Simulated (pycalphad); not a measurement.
**Effect of Cu content in Al-Cu-Li**

CALPHAD calculation (pycalphad, COST 507 light-alloy database (1999)), 1 atm. The database dates from 1999; later assessments differ in places, in temperatures and in the compounds included. Phase fractions are per mole of atoms. Diffusion is slow at the low end, where real alloys seldom reach equilibrium.

Problem. One of these alloys has its liquidus at 905 K, its solidus at 807 K, and holds fcc 0.83, ALCULI_T1 0.10, ALCULI_TB 0.07 at 450 K. Which?
A) Al-1.16Cu-3.29Li (at.%)
B) Al-2.32Cu-3.29Li (at.%)
C) Al-6.98Cu-3.29Li (at.%)
D) Al-4.65Cu-3.29Li (at.%)

Solution. D, Al-4.65Cu-3.29Li (at.%). The others: Al-1.16Cu-3.29Li (at.%), liquidus 927, solidus 849; Al-2.32Cu-3.29Li (at.%), liquidus 919, solidus 807; Al-6.98Cu-3.29Li (at.%), liquidus 890, solidus 806

Database names, with the compositions (at.%) that they take in these runs: ALCULI_TB: Al 60 Cu 32 Li 8; ALCULI_T1: Al 50 Cu 25 Li 25.
